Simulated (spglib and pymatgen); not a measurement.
## Dy4CdNi: one structure

The cell below is in an arbitrary setting: basis, origin, orientation and order of atoms are not standard.

```
Dy4CdNi
1.0
    3.77067    -8.55559     1.62394
   -2.24144    -7.31607    -5.61286
    6.46111    -3.54949    -5.97564
Cd Dy Ni
4 16 4
Direct
  0.45008   0.64482   0.29238
  0.12704   0.96786   0.29238
  0.45008   0.96786   0.29238
  0.45008   0.96786   0.96934
  0.43264   0.32378   0.64830
  0.68015   0.57627   0.52245
  0.68015   0.57627   0.90079
  0.68015   0.19793   0.90079
  0.21807   0.73585   0.66537
  0.21807   0.34085   0.06037
  0.43264   0.32378   0.27494
  0.43264   0.95042   0.64830
  0.80600   0.95042   0.64830
  0.05849   0.57627   0.52245
  0.82307   0.73585   0.06037
  0.05849   0.19793   0.52245
  0.05849   0.19793   0.90079
  0.21807   0.73585   0.06037
  0.80600   0.32378   0.27494
  0.80600   0.95042   0.27494
  0.01181   0.52959   0.28415
  0.44185   0.52959   0.85411
  0.01181   0.52959   0.85411
  0.01181   0.95963   0.85411
```

Task: Find the space group, the conventional cell and the occupied Wyckoff positions.

Result: Cubic, point group -43m, Pearson symbol cF96; the primitive cell holds 24 atoms. Sites, in one of the equivalent choices of origin:

Space group F-43m (No. 216); a = 13.420 Å, b = 13.420 Å, c = 13.420 Å, α = 90.00°, β = 90.00°, γ = 90.00°

| atom | site | symmetry | x | y | z |
|---|---|---|---|---|---|
| Dy | 16e | .3m | 0.9012 | 0.9012 | 0.9012 |
| Dy | 24g | 2.mm | 0.0608 | 0.2500 | 0.2500 |
| Dy | 24f | 2.mm | 0.0000 | 0.0000 | 0.3133 |
| Cd | 16e | .3m | 0.6692 | 0.6692 | 0.6692 |
| Ni | 16e | .3m | 0.1075 | 0.1075 | 0.1075 |

Coordinates from mp-1212922 of the Materials Project (computed, not measured). Worked out with spglib and pymatgen to 0.01 Å.
